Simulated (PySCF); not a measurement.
Gas-phase reaction: 2 BF3 + 2 OH ⇌ 2 BF2OH + F2

Method: PySCF energies plus ideal-gas RRHO corrections (1 bar). † marks an energy on the PBE0/def2-TZVP geometry and frequencies; other levels use their own. MP2 freezes the core. 6-31G* has spherical d functions here. Open shells (unrestricted): OH (multiplicity 2, electronic degeneracy 4); the rest are closed-shell singlets. Spin-orbit splitting is ignored; it lowers the true energy and changes the entropy of OH. BF2OH: computed as isolated molecules; such fragments, hydroxides, amides, oligomers or adducts are transient or little studied in the gas. MP2 isn't extrapolated to the basis-set limit; its ΔH°(298 K) is 11.3 kJ in def2-SVP and 2.2 kJ in def2-TZVPP. The harmonic model lacks anharmonicity and excited electronic states, which grow with temperature; levels with a mode under 35 cm⁻¹ are left out. Internal rotation in BF2OH is treated as a harmonic vibration of one conformer, which makes the entropy rough.

```
level               ΔE electronic, kJ  ΔH°(298 K), kJ  ΔS°(298 K), J/K  ΔG°(1800 K), kJ
------------------  -----------------  --------------  ---------------  ---------------
HF/6-31G*                         248             269             -131              509
MP2/def2-SVP†                      -8              11             -131              248
MP2/def2-TZVPP†                   -17               2             -131              239
PBE/def2-SVP                      -81             -62             -130              172
PBE0/def2-QZVP†                     0              19             -131              256
r2SCAN/def2-TZVP†                  -2              17             -131              254
ωB97X-V/def2-TZVP†                -12               7             -131              244
```
ΔH° is lowest at PBE/def2-SVP and highest at HF/6-31G*. No reference value is set beside these.
